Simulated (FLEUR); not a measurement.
# DyCuGe: cost and accuracy of the k mesh

Wanted: the cheapest choice of the k mesh that holds the magnetic results of DyCuGe.

Main program and level: FLEUR MaX-R8.1; PBE with U = 6 eV on Dy f; all-electron FLAPW, Dirac cores, scalar-relativistic bands.

Most raw output is cut from this account.

### 1. Set-up

It takes space group P6_3mc (No. 186, hexagonal). Conventional cell: a = 4.232 Å, b = 4.232 Å, c = 7.203 Å, α = 90.00°, β = 90.00°, γ = 120.00°. Nearest to Dy lie 6 Cu at 2.89 to 3.20 Å and 6 Ge at 2.93 to 3.15 Å. Nearest to Cu lie 4 Ge at 2.48 to 3.16 Å and 6 Dy at 2.89 to 3.20 Å. Nearest to Ge lie 4 Cu at 2.48 to 3.16 Å and 6 Dy at 2.93 to 3.15 Å. Farther neighbours are not listed.

As a file:

```cif
data_structure
_symmetry_space_group_name_H-M 'P6_3mc'
_symmetry_Int_Tables_number 186
_cell_length_a 4.2321
_cell_length_b 4.2321
_cell_length_c 7.2032
_cell_angle_alpha 90.000
_cell_angle_beta 90.000
_cell_angle_gamma 120.000
_cell_volume 111.73
loop_
_atom_site_label
_atom_site_type_symbol
_atom_site_symmetry_multiplicity
_atom_site_Wyckoff_symbol
_atom_site_fract_x
_atom_site_fract_y
_atom_site_fract_z
_atom_site_occupancy
Dy1 Dy 2 a 0.00000 0.00000 0.26069 1
Cu1 Cu 2 b 0.33333 0.66667 0.04682 1
Ge1 Ge 2 b 0.66667 0.33333 0.98489 1
```

The cell comes from a database of computed structures and need not be the stable phase.

### 2. Rung 1 (mesh 2×2×1), start ferro ++

The ladder starts at a coarse mesh; cost grows with the number of points.

The file n_mmp_mat seeds the f occupations with whole cubic orbitals by Hund's first rule, so that the U acts from the first pass. inpgen writes inp.xml from crystal.txt; cutoffs, mixing, functional, smearing and local orbitals are then set in the file. The k list default-1 (kpts.xml, not shown) is a Γ-centred 2×2×1 mesh; where the ranks do not divide the number of points, some are split in two of half the weight.

inp.xml

```
<?xml version="1.0" encoding="UTF-8" standalone="no"?>
<fleurInput fleurInputVersion="0.39">
   <comment>
      DyCuGe
   </comment>
   <calculationSetup>
      <cutoffs Kmax="3.6" Gmax="10.8" GmaxXC="10.8" numbands="0"/>
      <scfLoop itmax="130" minDistance="0.0001" maxIterBroyd="15" imix="Anderson" alpha="0.05" precondParam="0.0" spinf="2.0" sdNocoIR="T"/>
      <coreElectrons ctail="T" frcor="F" kcrel="0" coretail_lmax="0"/>
      <xcFunctional name="pbe" relativisticCorrections="F"/>
      <magnetism jspins="2"/>
      <soc l_soc="F" theta="0.0" phi="0.0" spav="F"/>
      <expertModes spex="0" secvar="F"/>
      <geometryOptimization l_f="F" forcealpha="1.0" forcemix="BFGS" epsdisp="0.00001" epsforce="0.00001"/>
      <ldaU l_linMix="F" mixParam="0.05" spinf="1.0"/>
   </calculationSetup>
   <cell>
      <bzIntegration valenceElectrons="90.0" mode="hist" fermiSmearingEnergy="0.00183747">
         <kPointListSelection listName="default-1"/>
         <xi:include xmlns:xi="http://www.w3.org/2001/XInclude" href="kpts.xml"> </xi:include>
      </bzIntegration>
      <xi:include xmlns:xi="http://www.w3.org/2001/XInclude" href="sym.xml"> </xi:include>
      <bulkLattice scale="1.0">
         <bravaisMatrix>
            <row-1>    7.9974847314013351    -0.0000000000377945     0.0000000000000000</row-1>
            <row-2>   -3.9987423656817702     6.9260249437722736     0.0000000000000000</row-2>
            <row-3>    0.0000000000000000     0.0000000000000000    13.6121547025995202</row-3>
         </bravaisMatrix>
      </bulkLattice>
   </cell>
   <atomSpecies>
      <species name="Dysprosium5.001" element="Dy" atomicNumber="66">
         <mtSphere radius="2.8" gridPoints="925" logIncrement="0.014"/>
         <atomicCutoffs lmax="10" lnonsphr="8"/>
         <electronConfig flipSpins="F">
            <coreConfig>(1s1/2) (2s1/2) (2p1/2) (2p3/2) (3s1/2) (3p1/2) (3p3/2) (4s1/2) (3d3/2) (3d5/2) (4p1/2) (4p3/2) (4d3/2) (4d5/2)</coreConfig>
            <valenceConfig>(5s1/2) (5p1/2) (5p3/2) (6s1/2) (4f5/2) (4f7/2)</valenceConfig>
            <stateOccupation state="(4f5/2)" spinUp="3.0" spinDown="1.2857142857143"/>
            <stateOccupation state="(4f7/2)" spinUp="4.0" spinDown="1.7142857142857"/>
         </electronConfig>
         <energyParameters s="6" p="6" d="5" f="4"/>
         <ldaU l="3" U="6.0" J="0.0" l_amf="F"/>
         <lo type="SCLO" l="0" n="5" eDeriv="0"/>
         <lo type="SCLO" l="1" n="5" eDeriv="0"/>
      </species>
      <species name="Copper (Cu)" element="Cu" atomicNumber="29">
         <mtSphere radius="2.29" gridPoints="757" logIncrement="0.016"/>
         <atomicCutoffs lmax="8" lnonsphr="6"/>
         <electronConfig flipSpins="F">
            <coreConfig>(1s1/2) (2s1/2) (2p1/2) (2p3/2) (3s1/2) (3p1/2) (3p3/2)</coreConfig>
            <valenceConfig>(4s1/2) (3d3/2) (3d5/2)</valenceConfig>
            <stateOccupation state="(4s1/2)" spinUp="0.500000" spinDown="0.500000"/>
         </electronConfig>
         <energyParameters s="4" p="4" d="3" f="4"/>
      </species>
      <species name="Germanium (Ge)" element="Ge" atomicNumber="32">
         <mtSphere radius="2.29" gridPoints="757" logIncrement="0.016"/>
         <atomicCutoffs lmax="8" lnonsphr="6"/>
         <electronConfig flipSpins="F">
            <coreConfig>(1s1/2) (2s1/2) (2p1/2) (2p3/2) (3s1/2) (3p1/2) (3p3/2)</coreConfig>
            <valenceConfig>(4s1/2) (3d3/2) (3d5/2) (4p1/2) (4p3/2)</valenceConfig>
            <stateOccupation state="(4p1/2)" spinUp="0.333333" spinDown="0.333333"/>
            <stateOccupation state="(4p3/2)" spinUp="0.666667" spinDown="0.666667"/>
         </electronConfig>
         <energyParameters s="4" p="4" d="3" f="4"/>
      </species>
   </atomSpecies>
   <atomGroups>
      <atomGroup species="Dysprosium5.001">
         <relPos label="                   1">.0000000000 .0000000000 .2606871800</relPos>
         <relPos label="                   2">.0000000000 .0000000000 -.2393128200</relPos>
         <force calculate="T" relaxXYZ="TTT"/>
      </atomGroup>
      <atomGroup species="Copper (Cu)">
         <relPos label="                   3">1.000/3.000 -1.000/3.000 .0468191200</relPos>
         <relPos label="                   4">-1.000/3.000 1.000/3.000 -.4531808800</relPos>
         <force calculate="T" relaxXYZ="TTT"/>
      </atomGroup>
      <atomGroup species="Germanium (Ge)">
         <relPos label="                   5">-1.000/3.000 1.000/3.000 -.0151063000</relPos>
         <relPos label="                   6">1.000/3.000 -1.000/3.000 .4848937000</relPos>
         <force calculate="T" relaxXYZ="TTT"/>
      </atomGroup>
   </atomGroups>
   <output dos="F" band="F" slice="F">
      <bandDOS minEnergy="-.5*Htr" maxEnergy="0.5*Htr" sigma="0.015" storeEVData="T"/>
      <plotting iplot="0" polar="F">
         <plot TwoD="T" vec1="  1.0  0.0  0.0" vec2="  0.0  1.0  0.0" vec3="  0.0  0.0  1.0" zero="  0.0  0.0  0.0" file="plot"/>
      </plotting>
      <moessbauerParams electricFieldGradient="F" isomerShift="F" coreHyperfine="F" valenceHyperfine="F"/>
   </output>
</fleurInput>
```

crystal.txt

```
DyCuGe
&input film=F cartesian=F /
4.23208666446  -0.00000000002  0.00000000000
-2.11604333222  3.66509456244  0.00000000000
0.00000000000  0.00000000000  7.20324206000
1.8897261246
1.0 1.0 1.0

6
66 0.00000000000  0.00000000000  0.26068718000 : 5.001
66 0.00000000000  0.00000000000  0.76068718000 : 5.001
29 0.33333333333  0.66666666667  0.04681912000
29 0.66666666667  0.33333333333  0.54681912000
32 0.66666666667  0.33333333333  0.98489370000
32 0.33333333333  0.66666666667  0.48489370000

&kpt div1=2 div2=2 div3=1 gamma=T /
```

On the command line:

```bash
OMP_NUM_THREADS=1 inpgen -f crystal.txt > inpgen.log  # inp.xml is then edited as shown
OMP_NUM_THREADS=4 mpirun -n 2 fleur_MPI > fleur.log
```

Run time: 38 s. Hardware: 2 MPI ranks of Arm Neoverse V2, shared host; peak memory 0.22 GiB.

Spin moment in the muffin-tin sphere by atom:

```
atom  spin moment in the muffin-tin sphere (μB)
 Dy1                                       5.13
 Dy2                                       5.13
 Cu3                                       0.03
 Cu4                                       0.03
 Ge5                                      -0.02
 Ge6                                      -0.02
```

Numbers from this step:

```
free energy                                                       : -866549.3577 eV
program's band gap on this mesh (in a metal only a level spacing) : 0.1109 eV
magnetization                                                     : 10.5 μB
final state                                                       : ferromagnetic
```

After 41 cycles the largest moment stands at 5.13 μB.

### 3. Rung 1 (mesh 2×2×1), start antiferro +-

The second start gives the energy difference between the two end states, the quantity that is followed up the ladder.

inp.xml: that of step 2 with these lines changed.

```diff
@@ -45,2 +45,16 @@
       </species>
+      <species name="Dysprosium-5.001" element="Dy" atomicNumber="66">
+         <mtSphere radius="2.8" gridPoints="925" logIncrement="0.014"/>
+         <atomicCutoffs lmax="10" lnonsphr="8"/>
+         <electronConfig flipSpins="F">
+            <coreConfig>(1s1/2) (2s1/2) (2p1/2) (2p3/2) (3s1/2) (3p1/2) (3p3/2) (4s1/2) (3d3/2) (3d5/2) (4p1/2) (4p3/2) (4d3/2) (4d5/2)</coreConfig>
+            <valenceConfig>(5s1/2) (5p1/2) (5p3/2) (6s1/2) (4f5/2) (4f7/2)</valenceConfig>
+            <stateOccupation state="(4f5/2)" spinUp="1.2857142857143" spinDown="3.0"/>
+            <stateOccupation state="(4f7/2)" spinUp="1.7142857142857" spinDown="4.0"/>
+         </electronConfig>
+         <energyParameters s="6" p="6" d="5" f="4"/>
+         <ldaU l="3" U="6.0" J="0.0" l_amf="F"/>
+         <lo type="SCLO" l="0" n="5" eDeriv="0"/>
+         <lo type="SCLO" l="1" n="5" eDeriv="0"/>
+      </species>
       <species name="Copper (Cu)" element="Cu" atomicNumber="29">
@@ -70,2 +84,5 @@
          <relPos label="                   1">.0000000000 .0000000000 .2606871800</relPos>
+         <force calculate="T" relaxXYZ="TTT"/>
+      </atomGroup>
+      <atomGroup species="Dysprosium-5.001">
          <relPos label="                   2">.0000000000 .0000000000 -.2393128200</relPos>
@@ -75,2 +92,5 @@
          <relPos label="                   3">1.000/3.000 -1.000/3.000 .0468191200</relPos>
+         <force calculate="T" relaxXYZ="TTT"/>
+      </atomGroup>
+      <atomGroup species="Copper (Cu)">
          <relPos label="                   4">-1.000/3.000 1.000/3.000 -.4531808800</relPos>
@@ -80,2 +100,5 @@
          <relPos label="                   5">-1.000/3.000 1.000/3.000 -.0151063000</relPos>
+         <force calculate="T" relaxXYZ="TTT"/>
+      </atomGroup>
+      <atomGroup species="Germanium (Ge)">
          <relPos label="                   6">1.000/3.000 -1.000/3.000 .4848937000</relPos>
```

crystal.txt: that of step 2 with these lines changed.

```diff
@@ -10,3 +10,3 @@
 66 0.00000000000  0.00000000000  0.26068718000 : 5.001
-66 0.00000000000  0.00000000000  0.76068718000 : 5.001
+66 0.00000000000  0.00000000000  0.76068718000 : -5.001
 29 0.33333333333  0.66666666667  0.04681912000
```

Run time: 42 s. Hardware: 2 MPI ranks; peak memory 0.3 GiB; 2.4 min of CPU time.

Spin moment in the muffin-tin sphere by atom:

| atom | spin moment in the muffin-tin sphere (μB) |
| --- | --- |
| Dy1 | 5.08 |
| Dy2 | -5.08 |
| Cu3 | 0.00 |
| Cu4 | 0.00 |
| Ge5 | 0.00 |
| Ge6 | 0.00 |

Read from the output:

```yaml
free_energy: -866549.2848 eV
program_s_band_gap_on_this_mesh_in_a_metal_only_a_level_spacing: 0.06622 eV
magnetization: 0 μB
final_state: antiferromagnetic
```

This start lies +36.4 meV a seeded atom from the first; its largest moment is 5.08 μB.

### 4. Rung 2 (mesh 4×4×2), start ferro ++

The k list default-1 (kpts.xml, not shown) is a Γ-centred 4×4×2 mesh.

inp.xml: that of step 3 with these lines changed.

```diff
@@ -45,16 +45,2 @@
       </species>
-      <species name="Dysprosium-5.001" element="Dy" atomicNumber="66">
-         <mtSphere radius="2.8" gridPoints="925" logIncrement="0.014"/>
-         <atomicCutoffs lmax="10" lnonsphr="8"/>
-         <electronConfig flipSpins="F">
-            <coreConfig>(1s1/2) (2s1/2) (2p1/2) (2p3/2) (3s1/2) (3p1/2) (3p3/2) (4s1/2) (3d3/2) (3d5/2) (4p1/2) (4p3/2) (4d3/2) (4d5/2)</coreConfig>
-            <valenceConfig>(5s1/2) (5p1/2) (5p3/2) (6s1/2) (4f5/2) (4f7/2)</valenceConfig>
-            <stateOccupation state="(4f5/2)" spinUp="1.2857142857143" spinDown="3.0"/>
-            <stateOccupation state="(4f7/2)" spinUp="1.7142857142857" spinDown="4.0"/>
-         </electronConfig>
-         <energyParameters s="6" p="6" d="5" f="4"/>
-         <ldaU l="3" U="6.0" J="0.0" l_amf="F"/>
-         <lo type="SCLO" l="0" n="5" eDeriv="0"/>
-         <lo type="SCLO" l="1" n="5" eDeriv="0"/>
-      </species>
       <species name="Copper (Cu)" element="Cu" atomicNumber="29">
@@ -84,5 +70,2 @@
          <relPos label="                   1">.0000000000 .0000000000 .2606871800</relPos>
-         <force calculate="T" relaxXYZ="TTT"/>
-      </atomGroup>
-      <atomGroup species="Dysprosium-5.001">
          <relPos label="                   2">.0000000000 .0000000000 -.2393128200</relPos>
@@ -92,5 +75,2 @@
          <relPos label="                   3">1.000/3.000 -1.000/3.000 .0468191200</relPos>
-         <force calculate="T" relaxXYZ="TTT"/>
-      </atomGroup>
-      <atomGroup species="Copper (Cu)">
          <relPos label="                   4">-1.000/3.000 1.000/3.000 -.4531808800</relPos>
@@ -100,5 +80,2 @@
          <relPos label="                   5">-1.000/3.000 1.000/3.000 -.0151063000</relPos>
-         <force calculate="T" relaxXYZ="TTT"/>
-      </atomGroup>
-      <atomGroup species="Germanium (Ge)">
          <relPos label="                   6">1.000/3.000 -1.000/3.000 .4848937000</relPos>
```

crystal.txt: that of step 3 with these lines changed.

```diff
@@ -10,3 +10,3 @@
 66 0.00000000000  0.00000000000  0.26068718000 : 5.001
-66 0.00000000000  0.00000000000  0.76068718000 : -5.001
+66 0.00000000000  0.00000000000  0.76068718000 : 5.001
 29 0.33333333333  0.66666666667  0.04681912000
@@ -16,2 +16,2 @@
 
-&kpt div1=2 div2=2 div3=1 gamma=T /
+&kpt div1=4 div2=4 div3=2 gamma=T /
```

On the command line:

```bash
OMP_NUM_THREADS=1 inpgen -f crystal.txt > inpgen.log  # inp.xml is then edited as shown
OMP_NUM_THREADS=1 mpirun -n 8 fleur_MPI > fleur.log
```

Elapsed: 47 s, on 8 MPI ranks; peak memory 0.68 GiB; 6.2 min of CPU time.

Numbers from this step:

```yaml
free_energy: -866549.8525 eV
program_s_band_gap_on_this_mesh_in_a_metal_only_a_level_spacing: 0.1426 eV
magnetization: 10.19 μB
final_state: ferromagnetic
largest_moment: 5.081 μB
```

The largest moment moves by -0.05 μB from rung 1, at 3.4 times its CPU time.

### 5. Rung 2 (mesh 4×4×2), start antiferro +-

inp.xml: that of step 4 with these lines changed.

```diff
@@ -45,2 +45,16 @@
       </species>
+      <species name="Dysprosium-5.001" element="Dy" atomicNumber="66">
+         <mtSphere radius="2.8" gridPoints="925" logIncrement="0.014"/>
+         <atomicCutoffs lmax="10" lnonsphr="8"/>
+         <electronConfig flipSpins="F">
+            <coreConfig>(1s1/2) (2s1/2) (2p1/2) (2p3/2) (3s1/2) (3p1/2) (3p3/2) (4s1/2) (3d3/2) (3d5/2) (4p1/2) (4p3/2) (4d3/2) (4d5/2)</coreConfig>
+            <valenceConfig>(5s1/2) (5p1/2) (5p3/2) (6s1/2) (4f5/2) (4f7/2)</valenceConfig>
+            <stateOccupation state="(4f5/2)" spinUp="1.2857142857143" spinDown="3.0"/>
+            <stateOccupation state="(4f7/2)" spinUp="1.7142857142857" spinDown="4.0"/>
+         </electronConfig>
+         <energyParameters s="6" p="6" d="5" f="4"/>
+         <ldaU l="3" U="6.0" J="0.0" l_amf="F"/>
+         <lo type="SCLO" l="0" n="5" eDeriv="0"/>
+         <lo type="SCLO" l="1" n="5" eDeriv="0"/>
+      </species>
       <species name="Copper (Cu)" element="Cu" atomicNumber="29">
@@ -70,2 +84,5 @@
          <relPos label="                   1">.0000000000 .0000000000 .2606871800</relPos>
+         <force calculate="T" relaxXYZ="TTT"/>
+      </atomGroup>
+      <atomGroup species="Dysprosium-5.001">
          <relPos label="                   2">.0000000000 .0000000000 -.2393128200</relPos>
@@ -75,2 +92,5 @@
          <relPos label="                   3">1.000/3.000 -1.000/3.000 .0468191200</relPos>
+         <force calculate="T" relaxXYZ="TTT"/>
+      </atomGroup>
+      <atomGroup species="Copper (Cu)">
          <relPos label="                   4">-1.000/3.000 1.000/3.000 -.4531808800</relPos>
@@ -80,2 +100,5 @@
          <relPos label="                   5">-1.000/3.000 1.000/3.000 -.0151063000</relPos>
+         <force calculate="T" relaxXYZ="TTT"/>
+      </atomGroup>
+      <atomGroup species="Germanium (Ge)">
          <relPos label="                   6">1.000/3.000 -1.000/3.000 .4848937000</relPos>
```

crystal.txt: that of step 4 with these lines changed.

```diff
@@ -10,3 +10,3 @@
 66 0.00000000000  0.00000000000  0.26068718000 : 5.001
-66 0.00000000000  0.00000000000  0.76068718000 : 5.001
+66 0.00000000000  0.00000000000  0.76068718000 : -5.001
 29 0.33333333333  0.66666666667  0.04681912000
```

The job ended after 68 s (8 MPI ranks; peak memory 0.91 GiB; 9.1 min of CPU time).

Read from the output:

```yaml
free_energy: -866549.8374 eV
program_s_band_gap_on_this_mesh_in_a_metal_only_a_level_spacing: 0.04075 eV
magnetization: 0 μB
final_state: antiferromagnetic
largest_moment: 5.070 μB
```

This start lies +7.6 meV a seeded atom from the first, a change of -28.9 meV since rung 1; its largest moment is 5.07 μB.

### 6. Rung 3 (mesh 6×6×6), start ferro ++

The k list default-1 (kpts.xml, not shown) is a Γ-centred 6×6×6 mesh.

inp.xml: that of step 5 with these lines changed.

```diff
@@ -45,16 +45,2 @@
       </species>
-      <species name="Dysprosium-5.001" element="Dy" atomicNumber="66">
-         <mtSphere radius="2.8" gridPoints="925" logIncrement="0.014"/>
-         <atomicCutoffs lmax="10" lnonsphr="8"/>
-         <electronConfig flipSpins="F">
-            <coreConfig>(1s1/2) (2s1/2) (2p1/2) (2p3/2) (3s1/2) (3p1/2) (3p3/2) (4s1/2) (3d3/2) (3d5/2) (4p1/2) (4p3/2) (4d3/2) (4d5/2)</coreConfig>
-            <valenceConfig>(5s1/2) (5p1/2) (5p3/2) (6s1/2) (4f5/2) (4f7/2)</valenceConfig>
-            <stateOccupation state="(4f5/2)" spinUp="1.2857142857143" spinDown="3.0"/>
-            <stateOccupation state="(4f7/2)" spinUp="1.7142857142857" spinDown="4.0"/>
-         </electronConfig>
-         <energyParameters s="6" p="6" d="5" f="4"/>
-         <ldaU l="3" U="6.0" J="0.0" l_amf="F"/>
-         <lo type="SCLO" l="0" n="5" eDeriv="0"/>
-         <lo type="SCLO" l="1" n="5" eDeriv="0"/>
-      </species>
       <species name="Copper (Cu)" element="Cu" atomicNumber="29">
@@ -84,5 +70,2 @@
          <relPos label="                   1">.0000000000 .0000000000 .2606871800</relPos>
-         <force calculate="T" relaxXYZ="TTT"/>
-      </atomGroup>
-      <atomGroup species="Dysprosium-5.001">
          <relPos label="                   2">.0000000000 .0000000000 -.2393128200</relPos>
@@ -92,5 +75,2 @@
          <relPos label="                   3">1.000/3.000 -1.000/3.000 .0468191200</relPos>
-         <force calculate="T" relaxXYZ="TTT"/>
-      </atomGroup>
-      <atomGroup species="Copper (Cu)">
          <relPos label="                   4">-1.000/3.000 1.000/3.000 -.4531808800</relPos>
@@ -100,5 +80,2 @@
          <relPos label="                   5">-1.000/3.000 1.000/3.000 -.0151063000</relPos>
-         <force calculate="T" relaxXYZ="TTT"/>
-      </atomGroup>
-      <atomGroup species="Germanium (Ge)">
          <relPos label="                   6">1.000/3.000 -1.000/3.000 .4848937000</relPos>
```

crystal.txt: that of step 5 with these lines changed.

```diff
@@ -10,3 +10,3 @@
 66 0.00000000000  0.00000000000  0.26068718000 : 5.001
-66 0.00000000000  0.00000000000  0.76068718000 : -5.001
+66 0.00000000000  0.00000000000  0.76068718000 : 5.001
 29 0.33333333333  0.66666666667  0.04681912000
@@ -16,2 +16,2 @@
 
-&kpt div1=4 div2=4 div3=2 gamma=T /
+&kpt div1=6 div2=6 div3=6 gamma=T /
```

The job ended after 2.8 min (8 MPI ranks; peak memory 0.72 GiB; 23 min of CPU time).

Read from the output:

| Property | Result |
| --- | --- |
| free energy | -866549.8406 eV |
| program's band gap on this mesh (in a metal only a level spacing) | 0.1533 eV |
| magnetization | 10.12 μB |
| final state | ferromagnetic |
| largest moment | 5.069 μB |

The largest moment moves by -0.01 μB from rung 2, at 3.7 times its CPU time.

(Continued in part 2 of 3.)

[Logs and program files are shortened in this print: banners, set-up blocks, solver, clock and traceback lines can be left out without a mark of their own.]

[Logs are printed without paths, hosts, clocks, repeated set-up lines and the standing remarks that a program may print on its own settings, such as how far it seeks lower states.]

[Hosts, paths, dates, database ids (printed as entryN), source tags and the programs' standing remarks are cut or masked in the printed files.]

[Where a cell is said to come from a database of computed structures, the database is the Materials Project.]
